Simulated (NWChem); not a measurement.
|  | SMILES | formula | geometry optimised at |
|---|---|---|---|
| A | C(B(F)C=O)F | C2H3BF2O | B3LYP/6-31G* (spherical d) |
| B | O=CCB(F)F | C2H3BF2O | B3LYP/6-31G* (spherical d) |
| C | C(C=C=C)=C | C5H6 | B3LYP/6-31G* (spherical d) |
| D | C1C[SiH2][SiH2]1 | C2H8Si2 | B3LYP/6-31G* (spherical d) |

Task: Rank by dipole moment, lowest first, as NWChem gives it at B3LYP/def2-TZVP. Flexible species stand in one conformer each, which need not be the lowest.

Result: C (0.23 D), D (0.63 D), A (2.58 D), B (3.58 D)
